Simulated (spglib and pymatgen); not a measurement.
Simulated powder pattern, Co Kα, λ = 1.79026 Å (kinematic, ideal powder, no thermal factors, no anomalous dispersion; the 14 strongest lines at most, above 1 %, up to 2θ = 90°):

```tsv
2θ (°)	I/Imax (%)
16.83	13
23.89	13
32.37	100
34.04	17
38.21	62
38.24	19
40.18	12
45.59	11
47.68	13
55.14	19
62.35	16
62.72	19
65.09	12
70.70	18
```

Task: Pick the candidate that matches the pattern.
A. Sm2ReO5, P4/n, origin choice 1 (No. 85), a = b = 8.6493 Å, c = 5.7606 Å, α = β = γ = 90.00°
B. Sm2Te4O11, C2/c (No. 15), a = 12.5365 Å, b = 5.1942 Å, c = 16.2588 Å, α = γ = 90.00°, β = 105.62°
C. Sm2TiO5, Pnma (No. 62), a = 10.5986 Å, b = 3.7828 Å, c = 11.4011 Å, α = β = γ = 90.00°
D. VReO4, C2/m (No. 12), a = 9.3922 Å, b = 5.6219 Å, c = 4.7292 Å, α = γ = 90.00°, β = 91.47°

Result: A, Sm2ReO5, P4/n, origin choice 1 (No. 85), a = b = 8.6493 Å, c = 5.7606 Å, α = β = γ = 90.00°

Other candidates: Sm2Te4O11, DFT-relaxed, Materials Project mp-3073; VReO4, DFT-relaxed, Materials Project mp-1276532; Sm2TiO5, DFT-relaxed, Materials Project mp-770806.

Coordinates from mp-17741 of the Materials Project (computed, not measured). Worked out with spglib and pymatgen to 0.01 Å.
